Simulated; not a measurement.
DFT, PBE, plane waves, the program's default PAW files: TaNbAl6, long cell, atoms displaced (from the phase in space group 123, mp-1217893) (Al18Nb3Ta3), 24 atoms. Basis and mesh were picked for this test and aren't claimed converged.

```json
{
 "cell": "3.83, 3.83, 25.61 Å; 90, 90, 90°",
 "distance_to_the_nearest_atom": "2.63 to 2.70 Å",
 "task": "single point",
 "k mesh": "6×6×1",
 "hamiltonian.xc": "pbe",
 "kind_of_files": "paw",
 "scf.occupations.method": "gaussian",
 "scf.occupations.width": "0.1 eV",
 "output.forces": "true",
 "binding of workers (--pin)": "off",
 "k-point pools (--kpoint-pools)": "1",
 "memory maximum (--max-ram)": "8GiB",
 "accuracy": "medium (default)",
 "basis.precision": "auto (default)",
 "basis.xc_grid": "2 (default)",
 "scf.eigensolver.kind": "auto (default)",
 "scf.convergence.dr2_threshold": "3.76356e-07 (default)",
 "scf.lower_state_search": "light (default)",
 "k-points after symmetry": "20",
 "bands_at_the_start": "90",
 "electrons": "132",
 "plane waves at Γ": "7365",
 "cutoff (eV)": "420",
 "FFT grid": "27×27×180",
 "symmetry_operations": "1"
}
```

Settings of this run: scf.mixing.algorithm = anderson, scf.mixing.preconditioner = auto, scf.mixing.ndim = 1, scf.algorithm = auto; 4 threads.

| iteration | dr2 (eV) | Hψ |
|---|---|---|
| 1 | 2.47e-1 | 8251 |
| 2 | 5.36e-2 | 2080 |
| 3 | 3.17e-2 | 1479 |
| 4 | 1.90e-2 | 1479 |
| 5 | 1.18e-2 | 1479 |
| 6 | 7.46e-3 | 1479 |
| 7 | 4.76e-3 | 1479 |
| 8 | 3.05e-3 | 1479 |
| 9 | 1.97e-3 | 1479 |
| 10 | 1.28e-3 | 1479 |
| 11 | 8.32e-4 | 1479 |
| 12 | 5.42e-4 | 1479 |
| 13 | 3.54e-4 | 1479 |
| 14 | 2.32e-4 | 1664 |
| 15 | 1.52e-4 | 1479 |
| 16 | 9.91e-5 | 1479 |
| 17 | 6.49e-5 | 1479 |
| 18 | 4.25e-5 | 1479 |
| 19 | 2.78e-5 | 1479 |
| 20 | 1.82e-5 | 1479 |
| 21 | 1.19e-5 | 1479 |
| 22 | 7.80e-6 | 1479 |
| 23 | 5.10e-6 | 1479 |
| 24 | 3.34e-6 | 1479 |
| 25 | 2.19e-6 | 1479 |
| 26 | 1.43e-6 | 1479 |
| 27 | 9.38e-7 | 1479 |
| 28 | 6.14e-7 | 1479 |
| 29 | 4.02e-7 | 1479 |
| 30 | 2.63e-7 | 3142 |

It converged after 30 SCF iterations (all cycles of the run, searches included).

Task: The cycle is slow. Which setting should be changed?

Result: Several could match; the one computed here: scf.mixing.ndim = not set (9 SCF iterations (all cycles of the run, searches included)) or scf.mixing.ndim = 16 (9 SCF iterations (all cycles of the run, searches included)) or scf.mixing.ndim = 4 (10 SCF iterations (all cycles of the run, searches included)), all else kept. The first change moves the result by: energy under 0.001 meV/atom, forces (largest component) 0.21 meV/Å. Counts are of single runs.

Keys are those of the program.
